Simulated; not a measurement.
## What AgS (built on the sites of a database entry of CuO) distorts into

Aim: this structure of AgS (built on the sites of a database entry of CuO) is to be tested for unstable modes, and one is followed downhill.

Program: an electronic-structure code. Level of theory: DFT PBEsol, scalar-relativistic, plane waves, PAW. Results are calculated unless marked as measured.

Most raw output is cut from this account.

The structure was built from a prototype and need not be the compound's stable phase.

**1. Starting point**

It takes space group Fm-3m (No. 225, cubic). Conventional cell: a = 5.180 Å, b = 5.180 Å, c = 5.180 Å, α = 90.00°, β = 90.00°, γ = 90.00°. Nearest to Ag lie 6 S at 2.59 Å. Nearest to S lie 6 Ag at 2.59 Å. Farther neighbours and most contacts between anions are not listed.

Coordinates:

```cif
data_structure
_symmetry_space_group_name_H-M 'P 1'
_symmetry_Int_Tables_number 1
_cell_length_a 3.6630
_cell_length_b 3.6630
_cell_length_c 3.6630
_cell_angle_alpha 60.000
_cell_angle_beta 60.000
_cell_angle_gamma 60.000
_cell_volume 34.75
loop_
_atom_site_label
_atom_site_type_symbol
_atom_site_fract_x
_atom_site_fract_y
_atom_site_fract_z
_atom_site_occupancy
Ag1 Ag 0.00000 0.00000 0.00000 1
S2 S 0.50000 0.50000 0.50000 1
```

**2. The dispersion**

The cell comes from relaxations at this level that are not shown. Stability and thermal properties need the whole zone. Linear response on a 4×4×4 q mesh gives force constants as far as a supercell of that size would.

input.yaml reads:

```yaml
crystal:
  lattice:
    - [0.0, 2.5901033185, 2.5901033185]
    - [2.5901033185, 0.0, 2.5901033185]
    - [2.5901033185, 2.5901033185, 0.0]
  atoms:
    - { symbol: Ag, position: [0.0, 0.0, 0.0] }
    - { symbol: S, position: [0.5, 0.5, 0.5] }
kpoints:
  mp_grid: { grid: [12, 12, 12] }
hamiltonian:
  xc: pbesol
scf:
  occupations: { method: methfessel_paxton, width: 0.15 }
output:
  eigenvalues: true
phonons:
  method: dfpt
  qmesh: [4, 4, 4]
  temperatures: { t_max: 1000, t_step: 50 }
  qpath:
    path:
      - [[0.0, 0.0, 0.0], [0.5, 0.0, 0.5], [0.625, 0.25, 0.625]]
      - [[0.375, 0.375, 0.75], [0.0, 0.0, 0.0], [0.5, 0.5, 0.5], [0.5, 0.25, 0.75], [0.5, 0.0, 0.5]]
    npoints: 10
```

Launch:

```sh
$ dft run input.yaml --threads 4 --pin off --max-ram 7168MiB --backend cpu --events-out ev --progress --plain --runs-dir out
```

Elapsed: 3.8 min, on 4 threads of Arm Neoverse V1, shared host; peak memory 2.3 GiB; 15 min of CPU time.

Numbers from this step:

- volume per atom: 17.38 Å³
- gap on the k-mesh: 0 eV
- sum-rule residual before enforcement: 4.32e-5 eV/Å²
- lowest frequency on the path: -122.5 cm⁻¹
- point group: m-3m
- highest frequency on the path or at a solved wavevector: 269.2 cm⁻¹
- highest optical mode at the zone centre (no LO-TO term): 237.5 cm⁻¹
- lowest optical zone-centre mode: 237.5 cm⁻¹
- lowest mode on the q mesh (acoustic modes at Γ apart): -126.0 cm⁻¹

Frequencies (cm⁻¹) solved at each irreducible wavevector; negative means imaginary. Frequencies by wavevector, by row:

```csv
q in reciprocal lattice units,star,mode 1,mode 2,mode 3,mode 4,mode 5,mode 6
0 0 0,1,0,0,0,237.5,237.5,237.5
0 0 0.25,8,58.8,58.8,106.3,181.7,181.7,217.1
0 0 -0.5,4,-103.1,-103.1,114.8,114.8,146.3,228.9
0 0.25 0.25,6,40.7,40.7,74.6,129.8,235.6,235.6
0 0.25 -0.5,24,76.1,100.6,108.1,198.7,201.5,246
0 0.25 -0.25,12,-126,66.2,117.8,135.4,173.4,234.2
0 -0.5 -0.5,3,54.6,54.6,91.8,252,252,264.8
0.25 -0.5 -0.25,6,62,76.5,76.5,122.7,247,247
```

Interpolated from a 4×4×4 q mesh. The phonon branches at the labelled points (cm⁻¹):

| point | branch 1 | branch 2 | branch 3 | branch 4 | branch 5 | branch 6 |
| --- | --- | --- | --- | --- | --- | --- |
| Γ | 0 | 0 | 0 | 238 | 238 | 238 |
| halfway | 41 | 41 | 75 | 130 | 236 | 236 |
| X | 55 | 55 | 92 | 252 | 252 | 265 |
| halfway | 61 | 69 | 94 | 240 | 240 | 268 |
| U | 61 | 94 | 98 | 199 | 213 | 267 |
| jump to K | 61 | 94 | 98 | 199 | 213 | 267 |
| halfway | -82 | 48 | 120 | 122 | 179 | 233 |
| Γ | 0 | 0 | 0 | 238 | 238 | 238 |
| halfway | 59 | 59 | 106 | 182 | 182 | 217 |
| L | -103 | -103 | 115 | 115 | 146 | 229 |
| halfway | 48 | 93 | 119 | 131 | 195 | 239 |
| W | 62 | 76 | 76 | 123 | 247 | 247 |
| halfway | 62 | 75 | 93 | 201 | 251 | 265 |
| X | 55 | 55 | 92 | 252 | 252 | 265 |

Symmetry leaves 8 wavevectors to solve. The lowest mode among them, the acoustic zeros apart, lies at q = (0, 0.25, -0.25) and is imaginary, 126.0i cm⁻¹, so the energy falls along it.

**3. The mode frozen in, largest atomic shift 0 Å**

The mode followed lies at q = (0, 0, -0.5) with frequency 103.1i cm⁻¹ and is 2-fold degenerate, one of the unstable modes though not the softest. At small amplitude the distorted cell has space group no. 12 by a symmetry search on the positions. The undistorted cell that holds it gives the zero of energy on the same k mesh.

System of this step: AgS (built on the sites of a database entry of CuO). Symmetry: Fm-3m, No. 225, cubic system. The conventional cell has a = 5.180 Å, b = 5.180 Å, c = 5.180 Å, α = 90.00°, β = 90.00°, γ = 90.00°. Ag has 6 S at 2.59 Å nearest. S has 6 Ag at 2.59 Å nearest. Farther neighbours and most contacts between anions are not listed.

input.yaml, the sections that differ from step 2:

```yaml
crystal:
  lattice:
    - [0.0, 2.5901033185, 2.5901033185]
    - [-2.5901033185, 2.5901033185, 0.0]
    - [-2.5901033185, -2.5901033185, 5.180206637]
  atoms:
    - { symbol: Ag, position: [0.0, 0.5, 0.5] }
    - { symbol: Ag, position: [0.0, 0.0, 0.0] }
    - { symbol: S, position: [0.5, 0.25, 0.75] }
    - { symbol: S, position: [0.5, 0.75, 0.25] }
output:
  forces: true
  stress: true
  eigenvalues: true
# kpoints, hamiltonian, scf: as in step 2
# phonons: removed
```

It took 4.2 s on 4 threads; peak memory 0.55 GiB; 16 s of CPU time.

Numbers from this step:

* pressure: -0.03992 GPa
* energy from the undistorted cell: 0 meV/atom

The run ends at a pressure of -0.04 GPa.

**4. The mode frozen in, largest atomic shift 0.14 Å**

The atoms are moved along the unstable eigenvector, the largest shift by 0.14 Å, with the cell fixed.

Edit input.yaml of step 3 so:

```diff
@@ -8,4 +8,4 @@
     - { symbol: Ag, position: [0.0, 0.0, 0.0] }
-    - { symbol: S, position: [0.5, 0.25, 0.75] }
-    - { symbol: S, position: [0.5, 0.75, 0.25] }
+    - { symbol: S, position: [0.4558668102, 0.2720665949, 0.75] }
+    - { symbol: S, position: [0.5441331898, 0.7279334051, 0.25] }
 kpoints:
@@ -20 +20,5 @@
   eigenvalues: true
+  write_density: true
+  write_potential: true
+  elf: true
+  volumetric_format: npy
```

The job ended after 14 s (4 threads; peak memory 0.87 GiB; 53 s of CPU time).

Numbers from this step:

* pressure: 0.7114 GPa
* energy from the undistorted cell: -2.521 meV/atom

The energy, extrapolated to zero smearing, is -2.52 meV/atom against the undistorted cell.

The run ends at a pressure of 0.71 GPa, with forces up to 0.028 eV/Å.

**5. Energy along the mode, all amplitudes (two of the runs are shown above)**

An imaginary frequency means negative curvature, so the energy should fall and then rise again as anharmonic terms take over.

This step gave:

```
depth at the lowest point sampled  : 2.521 meV/atom
largest atomic shift at that point : 0.14 Å
```

Energy from the parent against largest atomic shift:

```
largest atomic shift (Å)  energy from the parent (meV/atom)
                   0.000                                  0
                   0.040                             -0.479
                   0.080                              -1.47
                   0.140                              -2.52
                   0.220                              -0.78
                   0.320                               13.4
```

Displacement at unit largest shift by atom:

| atom | x (Å) | y (Å) | z (Å) | size |
| --- | --- | --- | --- | --- |
| Ag1 | 0.000 | 0.000 | 0.000 | 0.000 |
| Ag2 | 0.000 | 0.000 | 0.000 | 0.000 |
| S3 | -0.408 | -0.408 | -0.816 | 0.999 |
| S4 | 0.408 | 0.408 | 0.816 | 0.999 |

The lowest of the steps tried is at 0.14 Å, 2.52 meV/atom below the parent; the bottom of the well need not coincide with a step.

**6. Relaxing from the distorted cell**

Starting from the lowest point found, all atoms and the cell are let go, so that strain and other modes of the same symmetry can join in.

Edit input.yaml of step 4 so:

```diff
@@ -20,5 +20,6 @@
   eigenvalues: true
-  write_density: true
-  write_potential: true
-  elf: true
-  volumetric_format: npy
+relax:
+  adjacent_minimum: "off"
+  f_tol: 0.002
+  max_steps: 120
+  cell: { stress_tol: 0.03 }
```

Elapsed: 2.8 min, on 4 threads; peak memory 0.98 GiB; 11 min of CPU time.

Step by step:

```csv
step,energy less that of the first step (eV),largest force component (eV/Å),pressure (GPa),volume (Å³)
1,0.0000,0.0199,0.71,69.50
2,-0.0039,0.0302,-0.10,70.10
3,-0.0072,0.0561,-0.31,70.38
4,-0.0138,0.0507,-0.30,70.89
5,-0.0160,0.2846,1.96,72.47
6,-0.0274,0.0782,0.39,72.52
7,-0.0347,0.0549,0.58,73.65
8,-0.0337,0.0759,-0.57,74.69
9,-0.0364,0.0029,0.04,74.05
10,-0.0366,0.0030,0.02,74.24
11,-0.0366,0.0001,0.00,74.24
12*,-0.0383,0.0006,0.05,74.24
13,-0.0384,0.0006,0.01,74.37
14*,-0.0384,0.0006,0.01,74.37
```

Relaxation steps marked * repeat the geometry before them on a plane-wave basis chosen anew for their cell, so energy and pressure can jump there. Relaxation step 8 was tried and not accepted.

Forces are held to the 4 operations that the run works with; a distortion that breaks them can't arise in this run.

```csv
cell as run,before,after,change
a (Å),3.663,3.922,+7.1 %
b (Å),3.663,3.594,-1.9 %
c (Å),6.344,6.482,+2.2 %
β (°),73.22,69.10,-5.6 %
γ (°),60.00,62.73,+4.6 %
volume (Å³/atom),17.38,18.59,+7.0 %
```

The atoms that moved most (Å, as changes of fractional coordinates times the final cell):

```csv
atom,dx,dy,dz,length
S4,0.108,0.108,0.266,0.306
S3,-0.108,-0.108,-0.266,0.306
```

The relaxed structure:

```xyz
4
Lattice="0.1077 2.6487 2.8902 -2.5410 2.5410 0.0000 -2.4521 -2.4521 5.4760" Properties=species:S:1:pos:R:3 pbc="T T T"
Ag   -2.4966    0.0444    2.7380
Ag    0.0000    0.0000    0.0000
S    -2.5888   -0.0478    5.1589
S    -2.2966    2.7855    3.2072
```

This step gave:

| Property | Result |
| --- | --- |
| pressure | 0.01200 GPa |
| volume per atom | 18.59 Å³ |

The distorted start has space group C2/m; the relaxation ends in C2/m.

**7. The new phase in its own primitive cell**

The relaxed structure is symmetrised, reduced to its primitive cell and relaxed tightly, as its phonons need.

input.yaml, the sections that differ from step 6:

```yaml
crystal:
  lattice:
    - [3.4859817385, -1.7967603081, 0.0]
    - [3.4859817385, 1.7967603081, 0.0]
    - [-2.6010510779, 0.0, 5.9368549746]
  atoms:
    - { symbol: Ag, position: [0.5, 0.5, 0.5] }
    - { symbol: Ag, position: [0.0, 0.0, 0.0] }
    - { symbol: S, position: [0.3144339315, 0.3144339315, 0.7462273014] }
    - { symbol: S, position: [0.6855660685, 0.6855660685, 0.2537726986] }
kpoints:
  mp_grid: { grid: [12, 12, 6] }
relax:
  adjacent_minimum: "off"
  f_tol: 0.001
  max_steps: 60
  cell: { stress_tol: 0.01 }
# hamiltonian, scf, output: as in step 6
```

It took 33 s on 4 threads; peak memory 0.68 GiB; 2.1 min of CPU time.

The steps of the relaxation:

```csv
step,energy less that of the first step (eV),largest force component (eV/Å),pressure (GPa),volume (Å³)
1,0.0000,0.0053,0.03,74.37
2,0.0000,0.0053,-0.02,74.45
3,0.0000,0.0008,0.01,74.51
4,0.0000,0.0006,0.00,74.51
5*,-0.0001,0.0006,0.00,74.51
```

Relaxation steps marked * repeat the geometry before them on a plane-wave basis chosen anew for their cell, so energy and pressure can jump there.

The run keeps the 4 symmetry operations that it works with, so distortions that break them were not tested.

```
     cell as run  before   after  change
           a (Å)   3.922   3.929  +0.2 %
           b (Å)   3.922   3.929  +0.2 %
           c (Å)   6.482   6.485  +0.1 %
           α (°)  110.90  111.02  +0.1 %
           β (°)  110.90  111.02  +0.1 %
           γ (°)   54.54   54.44  -0.2 %
volume (Å³/atom)   18.59   18.63  +0.2 %
```

The relaxed structure:

```xyz
4
Lattice="3.4935 -1.7970 -0.0026 3.4935 1.7970 -0.0026 -2.6111 0.0000 5.9363" Properties=species:S:1:pos:R:3 pbc="T T T"
Ag    2.1880    0.0000    2.9656
Ag    0.0000    0.0000    0.0000
S     0.2540    0.0000    4.4274
S     4.1220    0.0000    1.5038
```

Numbers from this step:

```
pressure        : -0.002731 GPa
volume per atom : 18.63 Å³
```

The largest force component left is 0.64 meV/Å and the pressure is -0.003 GPa, within the tolerances set. The cell now holds 18.63 Å³/atom.

**8. Modes of the new phase, k-mesh 12×12×6**

A relaxed structure may still be a saddle point, so its zone-centre modes are computed. No field response is asked, since the mesh shows no gap.

input.yaml, the sections that differ from step 7:

```yaml
crystal:
  lattice:
    - [3.4935337206, -1.7970074557, -0.0025632327]
    - [3.4935337206, 1.7970074557, -0.0025632327]
    - [-2.6110513117, 0.0, 5.9363273454]
  atoms:
    - { symbol: Ag, position: [0.5, 0.5, 0.5] }
    - { symbol: Ag, position: [0.0, 0.0, 0.0] }
    - { symbol: S, position: [0.3151658991, 0.3151658991, 0.7460822] }
    - { symbol: S, position: [0.6848341009, 0.6848341009, 0.2539178] }
output:
  eigenvalues: true
phonons:
  method: dfpt
# kpoints, hamiltonian, scf: as in step 7
# relax: removed
```

Elapsed: 2.6 min, on 4 threads; peak memory 1.7 GiB; 10 min of CPU time.

Numbers from this step:

```
sum-rule residual before enforcement                    : 3.62e-5 eV/Å²
point group                                             : 2/m
highest optical mode at the zone centre (no LO-TO term) : 290.5 cm⁻¹
lowest optical zone-centre mode                         : 68.22 cm⁻¹
```

Patterns of degenerate modes are one choice out of their space. Modes at Γ, with each element's share of the kinetic energy:

```
mode  frequency (cm⁻¹)  symmetry  Ag %  S %
   1               0.0  acoustic    77   23
   2               0.0  acoustic    77   23
   3               0.0  acoustic    77   23
   4              68.2        Au    88   12
   5              68.7        Bu    92    8
   6             122.2        Bu    87   13
   7             181.9        Ag     0  100
   8             182.1        Bg     0  100
   9             260.7        Bu    36   64
  10             262.9        Ag     0  100
  11             285.4        Au    35   65
  12             290.5        Bu    31   69
```

Displacements in mode 4 (68.2 cm⁻¹), the largest set to 1:
```
Ag1  0.00  1.00  0.00
Ag2  0.00 -0.66  0.00
S3   0.00 -0.58  0.00
S4   0.00 -0.58  0.00
```

Displacements in mode 5 (68.7 cm⁻¹), the largest set to 1:
```
Ag1 -0.82  0.00 -0.15
Ag2  1.00  0.00 -0.09
S3  -0.31  0.00  0.41
S4  -0.31  0.00  0.41
```

Before it was imposed, the acoustic sum rule was missed by 3.6e-5 eV/Å². Small misses are needed for a sound result but don't prove that mesh and cutoff are converged. The lowest optical mode is real, 68.2 cm⁻¹.

**9. Results**

```json
{"unstable mode of the parent": "q = (0, 0, -0.5), 103i cm⁻¹", "depth at the lowest point sampled": "2.52 meV/atom", "largest atomic shift at that point": "0.14 Å", "space group reached (within 0.01 Å)": "C2/m", "energy gained over the parent (first relaxation, on the mesh of the frozen mode)": "12.3 meV/atom", "volume per atom, phase reached": "18.6 Å³", "lowest optical zone-centre mode, phase reached": "68.2 cm⁻¹", "highest optical mode at the zone centre (no LO-TO term), phase reached": "291 cm⁻¹"}
```

What this shows: Along this mode the structure falls into C2/m, 12.3 meV/atom below the parent. At the parent's cell the well is 2.521 meV/atom deep on the steps tried, with its lowest point at a shift of 0.14 Å. Relaxing atoms and cell changes the gain by +9.75 meV/atom against the lowest step (energies at zero smearing). Most of the total comes from this relaxation. The new phase has no imaginary mode at the zone centre of its cell; other wavevectors were not checked. Of the 4 patterns followed to their end from this parent, this one ends 10.4 meV/atom above the lowest, C2/c. Each path keeps the symmetry of its pattern, so a lower phase may lie along a pattern not tried. With no gap, or one that is small against the smearing, the frequencies hang on the k mesh and the smearing, most of all near Kohn anomalies. The phonon runs are without spin polarisation, although the cell has an odd electron count. The starting cell was built on a prototype and not taken from a measurement, so the phase need not exist.

[Logs are printed without paths, hosts, clocks, repeated set-up lines and the standing remarks that a program may print on its own settings, such as how far it seeks lower states.]

[Hosts, paths, dates, database ids (printed as entryN), source tags and the programs' standing remarks are cut or masked in the printed files.]
